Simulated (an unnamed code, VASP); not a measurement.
**InSb in two plane-wave programs**

One calculation is typed for both programs; each brings its own data sets and cutoff. How far apart do they land?

Calculated with the unnamed code; plane waves, with VASP 6.6.1 beside it; zone-centre phonons at LDA.

### 1. The starting structure

The structure is cubic, space group F-43m (No. 216). Conventional cell: a = 6.478 Å, b = 6.478 Å, c = 6.478 Å, α = 90.00°, β = 90.00°, γ = 90.00°. Nearest to Sb lie 4 In at 2.81 Å. Nearest to In lie 4 Sb at 2.81 Å. Farther neighbours are not listed.

### 2. The unnamed code: zone-centre phonons, LDA

The unnamed code runs on its default PAW (the set named soft_2) files.

Second derivatives magnify differences that forces hide, and they need a tight electronic threshold.

input.yaml reads:

```yaml
crystal:
  lattice:
    - [0.0, 3.2391, 3.2391]
    - [3.2391, 0.0, 3.2391]
    - [3.2391, 3.2391, 0.0]
  atoms:
    - { symbol: Sb, position: [0.75, 0.75, 0.75] }
    - { symbol: In, position: [0.0, 0.0, 0.0] }
hamiltonian:
  xc: lda
  pseudopotentials: { kind: paw }
kpoints:
  mp_grid: { grid: [12, 12, 12] }
scf:
  occupations: { method: methfessel_paxton, width: 0.15 }
phonons:
  method: dfpt
  qpoints: [[0, 0, 0]]
```

Command:

```sh
$ dft run input.yaml --threads 4 --pin off --max-ram 9216MiB --backend cpu --events-out ev --progress --plain --runs-dir out
```

Numbers of over 12 decimals in the logs are rounded to 6 here.

The log of the run:

```text
zone centre: on kpoints.mp_grid the ground state, and the responses unless they are solved on pairs of k-points, stand on 163 of the mesh's 1728 k-points, reduced under 8 symmetry operations, with k and −k counted as one. Each operation leaves every solved displacement unchanged or reverses it
Engine: dft, aarch64-unknown-linux-gnu
Pseudopotentials: kind: paw
Pseudopotential: Sb, paw, valence charge 15, recommended cutoff 420 eV (normal), Sb.paw
Pseudopotential: In, paw, valence charge 13, recommended cutoff 420 eV (normal), In.paw
Functional definition: SPW92
  exchange = slater_x
  correlation = pw_c
Crystal: 2 atoms, lattice volume = 67.968 Å³
Basis set: ecut = 420 eV, 1363 PW (Γ), exchange–correlation on 64×64×64 points (8 copies of the dense FFT grid, shifted against one another)
Bands: 18, of which v1, the nominal top of the filled ones, is band 14 counted from 1 (13 counted from 0)
Symmetry: 24 space group operations
k-points: 163 of 1728 (irreducible under 8 space group operations, time reversal used)
Non-local potential: Sb, projectors of the file, l = 0: 2, l = 1: 2, l = 2: 2, l = 3: 2
Non-local potential: In, projectors of the file, l = 0: 2, l = 1: 2, l = 2: 2, l = 3: 2
PAW form: soft (Blöchl's): semilocal exchange-correlation on the pseudo side does not see the compensation charge
PAW frozen core: Sb, regenerated for the run's functional, and the local potential with it (the file was generated under x = pbe(κ = 0.804, μ = 0.219515), c = pbe(β = 0.066725))
PAW frozen core: In, regenerated for the run's functional, and the local potential with it (the file was generated under x = pbe(κ = 0.804, μ = 0.219515), c = pbe(β = 0.066725))
PAW one-centre angular grid: Sb, 590 points (default); XC on 64 Gauss nodes
PAW one-centre angular grid: In, 590 points (default); XC on 64 Gauss nodes
Initial density: superposition of atomic densities (neutral atoms: chi_scale 0, normalization atom), corrected by the library's trained network
Initial wavefunctions: pseudopotential atomic-orbital guess
Functional: x = slater, c = lda
SCF iter   1: F=—  HF=-11793.165249 eV  |F-HF|=—  |Δ(HF+E_count)|=         —  Δρ=6.99e-3  dr2=2.17e-2  ethr=1.77e-3  ⟨swp⟩=5.6  Hψ=15678  notcnv=0
preconditioner: auto → none  [insulator: Δε(μ)=0.370 eV  Ē_g=13.908 eV  σ=0.150 eV  W_gap=0.61  n_scr=14 (ndim 8)  ℏωp=19.1 eV  f_vac=0.112  D(μ)=0.06/eV (n_scr^D=0)  ε∞_Penn≈2.9]
SCF iter   2: F=—  HF=-11793.157040 eV  |F-HF|=—  |Δ(HF+E_count)|=   8.21e-3  S|Δr|=    0.00e0  Δρ=2.23e-3  dr2=1.38e-3  ethr=7.76e-5  ⟨swp⟩=2.5  Hψ=6556  notcnv=0
SCF iter   3: F=—  HF=-11793.157035 eV  |F-HF|=—  |Δ(HF+E_count)|=   5.69e-6  S|Δr|=    0.00e0  Δρ=7.13e-4  dr2=1.72e-4  ethr=4.94e-6  ⟨swp⟩=2.0  Hψ=4177  notcnv=0
SCF iter   4: F=—  HF=-11793.157048 eV  |F-HF|=—  |Δ(HF+E_count)|=   1.34e-5  S|Δr|=    0.00e0  Δρ=1.66e-4  dr2=2.26e-5  ethr=6.15e-7  ⟨swp⟩=2.3  Hψ=4152  notcnv=0
SCF iter   5: F=—  HF=-11793.157041 eV  |F-HF|=—  |Δ(HF+E_count)|=   6.73e-6  S|Δr|=    0.00e0  Δρ=1.50e-5  dr2=1.46e-7  ethr=8.06e-8  ⟨swp⟩=2.0  Hψ=4402  notcnv=0
SCF iter   6: F=—  HF=-11793.157041 eV  |F-HF|=—  |Δ(HF+E_count)|=   7.73e-7  S|Δr|=    0.00e0  Δρ=2.25e-6  dr2=3.73e-9  ethr=5.23e-10  ⟨swp⟩=2.0  Hψ=4353  notcnv=0
SCF iter   7: F=—  HF=-11793.157041 eV  |F-HF|=—  |Δ(HF+E_count)|=   1.22e-9  S|Δr|=    0.00e0  Δρ=3.14e-7  dr2=5.77e-11  ethr=1.33e-11  ⟨swp⟩=2.0  Hψ=3587  notcnv=0
SCF iter   8: F=-11793.157041 eV  HF=-11793.157041 eV  |F-HF|=3.64e-12  |Δ(HF+E_count)|=  9.09e-12  S|Δr|=    0.00e0  Δρ=2.92e-8  dr2=2.93e-13  ethr=1.00e-12  ⟨swp⟩=6.8  Hψ=15464  notcnv=0
SCF 1 converged in 8 iterations: F = -11793.157041 eV  dr2 = 2.93e-13
  greatest PAW one-centre occupation: 0.998 electrons in one spin orbital (limit 2), on the Sb atom at site 0 (counted from 0), in its partial waves of l = 2
DFPT response loops at Γ: preconditioner auto → Kerker (q_TF=auto, 2.353 Å⁻¹) (partly filled bands, converged f_vac=0.099); β = 1.00, the filter's whole step (`scf.mixing.beta` (0.50) is not read by the response loops under this deck's `scf.mixing.preconditioner`; to damp them name `kerker` or `kerker_dos`, under which they read `scf.mixing.beta`, and type it under 1.00, their step now; both keys bind the ground state too); Broyden in place of MSR1
SCF converged after 8 iterations
Stability not checked: this state was not tested for a lower state beside it, because cold or Methfessel-Paxton smearing, or corrected tetrahedra, fill the levels in a way that the test cannot read (fill_not_monotonic; see scf.lower_state_search)
Free energy (F): -11793.157041 eV
Harris-Foulkes:  -11793.157041 eV  (|F-HF|=3.64e-12)
Internal energy: -11793.157201 eV  (E = F + TS)
E sigma→0 (E₀):  -11793.157081 eV
Entropy (-TS):   0.000161 eV (0.080 meV/atom)
Fermi energy:    7.086257 eV
Step filling:    the computed levels leave a gap of 0.0000 eV = 0.0 smearing widths at the electron count; against every level under it full and every level over it empty, smearing changes F+E_penalty+E_count by +0.084 meV and its σ→0 estimate by +0.044 meV
--- Per-component energies (eV) ---
  E_band       = -268.587078
  E_kinetic    = 452.818314
  E_local      = -3209.031785  (includes V_loc(G=0)·N_el)
  E_nonlocal   = 737.071664
  E_hartree    = 1374.803374
  E_xc         = -351.280978
  E_vxc        = -198.313509  (∫ρ·V_xc dr)
  E_paw        = -8443.128589  (= ΣΔE_a)
  E_vpaw       = -800.738530  (= ΣTr[D̂ρ^β])
  E_aug_tail   = 0.000023  (compensation charges beyond the density's cutoff)
  E_ewald      = -2355.252583
  E_core_change = 0.843360  (= ΣΔE_core)
  E_smearing   = 0.000161  (= −TS)
  E_closure    = 0.000000  (closes the sum)
  Σ components = -11793.157041   (vs F -11793.157041, Δ=0.00e0)
--- Band table (eV; the first three rows and the last of 163) ---
  k-point 0: bands = [... 10 lower, -3.7350, 6.6436, 7.0660, 7.0660, 7.0660, 9.9994, 9.9994, 9.9994]
  k-point 1: bands = [... 10 lower, -3.6715, 5.7054, 6.9652, 6.9652, 7.6911, 10.1157, 10.1392, 10.1392]
  k-point 2: bands = [... 10 lower, -3.4859, 4.5153, 6.7291, 6.7291, 7.9204, 10.4547, 10.4547, 10.7020]
  k-point 162: bands = [... 10 lower, -1.7331, 1.1956, 4.1914, 4.3181, 10.4988, 10.9997, 11.2123, 11.9563]
--- Phonons (Γ-DFPT): 2 representative perturbations + reference, on 163 of 1728 k-points (Σ response iterations 6) ---
  k mesh reduced under 8 symmetry operations, with k and −k counted as one. Each operation leaves every solved displacement unchanged or reverses it
  ASR residual: 1.626e-4 → 0.000e0 eV/Å²; symmetrization residual: 2.929e-5 eV/Å²
  ASR residual per site (eV/Å²): 5.96e-5 1.63e-4
  Γ frequencies (cm⁻¹): 0.00 0.00 0.00 173.97 173.97 173.97
  non-analytic LO–TO correction: not included (Born effective charges unavailable; polar crystals: no LO–TO splitting at Γ)
--- Phonons (arbitrary-q DFPT): 1 explicit q-point ---
  q = [0, 0, 0] (of the zone-centre solve; hermiticity 8.91e-6, symmetrization 4.60e-13): -0.00 -0.00 0.00 173.97 173.97 173.97
  sum rule: each row above includes the acoustic sum rule's correction from the zone centre's row sums; it moved no ω² by more than (0.62 cm⁻¹)²
```

Wall time 19 s (4 threads of Arm Neoverse V1, shared host); peak memory 0.86 GiB; 71 s of CPU time.

In the SCF lines HF is the Harris–Foulkes energy and dr2 the Hartree energy of the density residual, in eV; the loop may stop once dr2 is under the threshold and the program's other checks hold. Hψ counts applications of the Hamiltonian.

### 3. VASP: zone-centre phonons, LDA

The same cell, functional (in two slightly different forms), mesh and smearing now go to VASP, with its own data sets and cutoff.

Lines of VASP's logs that name or quote its potential files are left out.

INCAR reads:

```
SYSTEM = InSb
PREC = Accurate
ENCUT = 450
EDIFF = 1E-08
NELM = 100
ISMEAR = 1
SIGMA = 0.15
LREAL = .FALSE.
ALGO = Normal
GGA = CA
NBANDS = 15
LORBIT = 11
LWAVE = .FALSE.
LCHARG = .FALSE.
KPAR = 4
IBRION = 8
ISIF = 2
```

POSCAR reads:

```
InSb
1.0
    0.0000000000      3.2391000000      3.2391000000
    3.2391000000      0.0000000000      3.2391000000
    3.2391000000      3.2391000000      0.0000000000
Sb In
1 1
Direct
    0.7500000000      0.7500000000      0.7500000000
    0.0000000000      0.0000000000      0.0000000000
```

KPOINTS reads:

```
Automatic mesh
0
Gamma
12 12 12
0 0 0
```

Potentials, in the order of the species: Sb and In_d (LDA family, release 64).

Command:

```sh
$ mpirun -np 4 vasp_std
```

The log of the run:

```text
[banner, memory and clock lines left out]
running    4 mpi-ranks, on    1 nodes
 distrk:  each k-point on    1 cores,    4 groups
 distr:  one band on    1 cores,    1 groups

 POSCAR found type information on POSCAR SbIn
 POSCAR found :  2 types and       2 ions
 LDA part: xc-table for (Slater(with rela. corr.)+CA(PZ))
 , standard interpolation
 POSCAR, INCAR and KPOINTS ok, starting setup
 FFT: planning ... GRIDC
 FFT: planning ... GRID_SOFT
 FFT: planning ... GRID
 WAVECAR not read
 entering main loop
       N       E                     dE             d eps       ncg     rms          rms(c)
DAV:   1     0.109369638667E+03    0.10937E+03   -0.73623E+03  2167   0.108E+03
DAV:   2    -0.122971576112E+01   -0.11060E+03   -0.10731E+03  2405   0.274E+02
DAV:   3    -0.816879810410E+01   -0.69391E+01   -0.69078E+01  2713   0.749E+01
DAV:   4    -0.836209848892E+01   -0.19330E+00   -0.19322E+00  2668   0.148E+01
DAV:   5    -0.837277582940E+01   -0.10677E-01   -0.10677E-01  3238   0.286E+00    0.431E+00
DAV:   6    -0.824760114528E+01    0.12517E+00   -0.15754E-01  3156   0.642E+00    0.243E+00
DAV:   7    -0.821742016819E+01    0.30181E-01   -0.68624E-02  2905   0.255E+00    0.539E-01
DAV:   8    -0.821569639543E+01    0.17238E-02   -0.71129E-03  3041   0.104E+00    0.299E-01
DAV:   9    -0.821578058620E+01   -0.84191E-04   -0.58911E-04  2685   0.242E-01    0.733E-02
DAV:  10    -0.821577220220E+01    0.83840E-05   -0.32742E-05  2755   0.500E-02    0.313E-02
DAV:  11    -0.821577622661E+01   -0.40244E-05   -0.90033E-06  2629   0.396E-02    0.195E-02
DAV:  12    -0.821577608898E+01    0.13763E-06   -0.62014E-07  3090   0.930E-03    0.527E-03
DAV:  13    -0.821577610053E+01   -0.11542E-07   -0.10322E-07  2685   0.308E-03    0.239E-03
DAV:  14    -0.821577609666E+01    0.38710E-08   -0.76859E-09  2158   0.982E-04
   1 F= -.82157761E+01 E0= -.82158288E+01  d E =0.158138E-03
 Linear response reoptimize wavefunctions to high precision
DAV:   1    -0.821577609683E+01   -0.17053E-09   -0.22692E-09  2603   0.317E-04
DAV:   2    -0.821577609682E+01    0.59117E-11   -0.83494E-11  1535   0.826E-05
 Linear response DOF=           2
 Linear response progress:
  Degree of freedom:   1/  2
       N       E                     dE             d eps       ncg     rms          rms(c)
RMM:   1    -0.292857897283E-01   -0.29286E-01    0.26730E-02 15482   0.147E+00
RMM:   2    -0.274397454442E-01    0.18460E-02   -0.47737E-05 13867   0.538E-01    0.858E-02
RMM:   3    -0.277992551914E-01   -0.35951E-03   -0.10843E-03 15440   0.183E-01    0.381E-02
RMM:   4    -0.278426526496E-01   -0.43397E-04   -0.86746E-05 15823   0.640E-02    0.109E-02
RMM:   5    -0.278597592297E-01   -0.17107E-04   -0.13464E-05 15775   0.255E-02    0.455E-03
RMM:   6    -0.278534778455E-01    0.62814E-05   -0.12934E-06 16106   0.728E-03    0.170E-03
RMM:   7    -0.278505395640E-01    0.29383E-05   -0.76048E-08 16370   0.277E-03    0.611E-04
RMM:   8    -0.278506770003E-01   -0.13744E-06   -0.53292E-08 16913   0.921E-04    0.303E-04
RMM:   9    -0.278509650532E-01   -0.28805E-06   -0.13988E-08 17156   0.395E-04    0.464E-05
RMM:  10    -0.278509198590E-01    0.45194E-07   -0.89505E-10 16840   0.147E-04    0.375E-05
RMM:  11    -0.278509172795E-01    0.25795E-08   -0.37983E-09 17811   0.637E-05    0.108E-05
 first order change of Fermi-energy   0.24124E-03
 force on displaced ion       1 direction 1 :  -6.649   0.000   0.000
 Linear response progress:
  Degree of freedom:   2/  2
       N       E                     dE             d eps       ncg     rms          rms(c)
RMM:   1    -0.237020115889E+00   -0.23702E+00   -0.12152E-01 11340   0.468E+00
RMM:   2    -0.239281057071E+00   -0.22609E-02   -0.11120E-02 14177   0.946E-01    0.703E-02
RMM:   3    -0.239239656010E+00    0.41401E-04   -0.13121E-03 15487   0.296E-01    0.345E-02
RMM:   4    -0.239089742536E+00    0.14991E-03   -0.13322E-04 15784   0.929E-02    0.177E-02
RMM:   5    -0.239049416337E+00    0.40326E-04   -0.14937E-05 16662   0.365E-02    0.659E-03
RMM:   6    -0.239053676464E+00   -0.42601E-05   -0.86770E-06 16631   0.116E-02    0.208E-03
RMM:   7    -0.239061441306E+00   -0.77648E-05    0.30988E-07 16660   0.364E-03    0.764E-04
RMM:   8    -0.239060348827E+00    0.10925E-05    0.80681E-07 16806   0.152E-03    0.448E-04
RMM:   9    -0.239059830399E+00    0.51843E-06   -0.25627E-06 17190   0.609E-04    0.133E-04
RMM:  10    -0.239059178828E+00    0.65157E-06   -0.45293E-07 16784   0.285E-04    0.382E-05
RMM:  11    -0.239059229952E+00   -0.51125E-07   -0.88048E-07 17785   0.127E-04    0.301E-05
RMM:  12    -0.239059116562E+00    0.11339E-06   -0.14370E-07 17597   0.643E-05    0.291E-05
RMM:  13    -0.239059176045E+00   -0.59483E-07   -0.16633E-07 16548   0.342E-05    0.155E-05
RMM:  14    -0.239059155876E+00    0.20169E-07    0.29871E-08 16073   0.190E-05    0.134E-05
RMM:  15    -0.239059157209E+00   -0.13327E-08   -0.56249E-08 12170   0.121E-05    0.118E-05
 first order change of Fermi-energy  -0.26358E-04
 force on displaced ion       2 direction 1 :  -6.691   0.000   0.000
 Linear response finished
```

Parts of OUTCAR (step 3):

```text
ion  position               nearest neighbor table
   1  0.750  0.750  0.750-   2 2.81   2 2.81   2 2.81   2 2.81
   2  0.000  0.000  0.000-   1 2.81   1 2.81   1 2.81   1 2.81

  LATTYP: Found a face centered cubic cell.
 ALAT       =     6.4782000000

 Subroutine GETGRP returns: Found 24 space group operations
 (whereof 24 operations were pure point group operations)

The static configuration has the point symmetry T_d .

 Found     72 irreducible k-points:

   k-points           NKPTS =     72   k-points in BZ     NKDIM =     72   number of bands    NBANDS=     15

   dimension x,y,z NGX =    32 NGY =   32 NGZ =   32
   dimension x,y,z NGXF=    64 NGYF=   64 NGZF=   64

   ENCUT  =  450.0 eV  33.07 Ry    5.75 a.u.   7.92  7.92  7.92*2*pi/ulx,y,z

   NELECT =      18.0000    total number of electrons

 k-points in reciprocal lattice and weights: Automatic mesh
   0.00000000  0.00000000  0.00000000       0.001
   0.08333333  0.00000000  0.00000000       0.005
   0.16666667  0.00000000  0.00000000       0.005
   0.25000000  0.00000000  0.00000000       0.005
   0.33333333  0.00000000  0.00000000       0.005
   0.41666667  0.00000000  0.00000000       0.005
   0.50000000  0.00000000  0.00000000       0.002
   0.08333333  0.08333333  0.00000000       0.003
   0.16666667  0.08333333  0.00000000       0.014
[...]
-0.33333333  0.50000000  0.16666667       0.007
  -0.25000000  0.50000000  0.25000000       0.003

 average (electrostatic) potential at core
       1 -88.2876       2 -95.8143

  Total       -0.2063698     -0.2063698     -0.2063698     -0.0000000      0.0000000     -0.0000000
  in kB       -4.8646739     -4.8646739     -4.8646739     -0.0000000      0.0000000     -0.0000000
  external PRESSURE =      -4.8646739 kB  Pullay stress =       0.0000000 kB

  energy-cutoff  :      450.00
  volume of cell :       67.97
      direct lattice vectors                 reciprocal lattice vectors
     0.000000000  3.239100000  3.239100000    -0.154363867  0.154363867  0.154363867
     3.239100000  0.000000000  3.239100000     0.154363867 -0.154363867  0.154363867
     3.239100000  3.239100000  0.000000000     0.154363867  0.154363867 -0.154363867

 POSITION                                       TOTAL-FORCE (eV/Angst)
 -----------------------------------------------------------------------------------
      4.85865      4.85865      4.85865        -0.000000     -0.000000     -0.000000
      0.00000      0.00000      0.00000         0.000000      0.000000      0.000000
 -----------------------------------------------------------------------------------
    total drift:                                0.000000      0.000000      0.000000

 Eigenvectors and eigenvalues of the dynamical matrix
 ----------------------------------------------------

   1 f  =    5.252679 THz    33.003558 2PiTHz  175.210523 cm-1    21.723326 meV
             X         Y         Z           dx          dy          dz
      4.858650  4.858650  4.858650     0.643348   -0.264372    0.000000
      0.000000  0.000000  0.000000    -0.664556    0.273087    0.000000

   2 f  =    5.252679 THz    33.003558 2PiTHz  175.210523 cm-1    21.723326 meV
             X         Y         Z           dx          dy          dz
      4.858650  4.858650  4.858650     0.264372    0.643348   -0.000000
      0.000000  0.000000  0.000000    -0.273087   -0.664556   -0.000000

   3 f  =    5.252679 THz    33.003558 2PiTHz  175.210523 cm-1    21.723326 meV
             X         Y         Z           dx          dy          dz
      4.858650  4.858650  4.858650     0.000000    0.000000   -0.695549
      0.000000  0.000000  0.000000     0.000000   -0.000000    0.718478

   4 f/i=    0.008220 THz     0.051647 2PiTHz    0.274188 cm-1     0.033995 meV
             X         Y         Z           dx          dy          dz
      4.858650  4.858650  4.858650    -0.352496   -0.625218   -0.032553
      0.000000  0.000000  0.000000    -0.341247   -0.605266   -0.031514

   5 f/i=    0.008220 THz     0.051647 2PiTHz    0.274188 cm-1     0.033995 meV
             X         Y         Z           dx          dy          dz
      4.858650  4.858650  4.858650    -0.608886    0.333669    0.184752
      0.000000  0.000000  0.000000    -0.589455    0.323020    0.178856

   6 f/i=    0.008220 THz     0.051647 2PiTHz    0.274188 cm-1     0.033995 meV
             X         Y         Z           dx          dy          dz
      4.858650  4.858650  4.858650     0.145653   -0.118230    0.693554
      0.000000  0.000000  0.000000     0.141005   -0.114457    0.671421

 ELASTIC MODULI CONTR FROM IONIC RELAXATION (kBar)
 Direction    XX          YY          ZZ          XY          YZ          ZX
 --------------------------------------------------------------------------------
 XX          -0.0000      0.0000      0.0000     -0.0000      0.0000     -0.0000
 YY           0.0000     -0.0000     -0.0000      0.0000     -0.0000      0.0000
 ZZ           0.0000     -0.0000     -0.0000      0.0000     -0.0000      0.0000
 XY          -0.0000      0.0000      0.0000   -172.7203      0.0000     -0.0000
 YZ           0.0000     -0.0000     -0.0000      0.0000   -172.7203      0.0000
 ZX          -0.0000      0.0000      0.0000     -0.0000      0.0000   -172.7203
 --------------------------------------------------------------------------------
```

### 4. Comparison

Known differences besides the PAW data sets themselves: the two LDA forms differ slightly; the data sets hold 28 valence electrons in the unnamed code (default PAW (the set named soft_2) files) and 18 in VASP; the cutoff is 420 eV in the unnamed code and 450 eV in VASP; the unnamed code makes its cores anew for this functional, VASP keeps those of its LDA data sets. Total energies have different zeros and are not compared.

Compared:

```
          quantity  unnamed  VASP  difference
mode 4 to 6 (cm⁻¹)   174.0  175.2     -0.71 %
```

### 5. Summary of results

* difference in mode 4 to 6 (zone-centre phonons, LDA): -0.71 %

In words: The difference in mode 4 to 6 is -0.71 % (zone-centre phonons, LDA), within the 3 % picked in this series as the mark of a large difference. How closely two codes agree says nothing of how well the functional describes the real material.

[Lines on the potential files, build, host, timing and source positions are cut from VASP's logs without a mark.]

[Logs are printed without paths, hosts, clocks, repeated set-up lines and the standing remarks that a program may print on its own settings, such as how far it seeks lower states.]

[Hosts, paths, dates, database ids (printed as entryN), source tags and the programs' standing remarks are cut or masked in the printed files.]
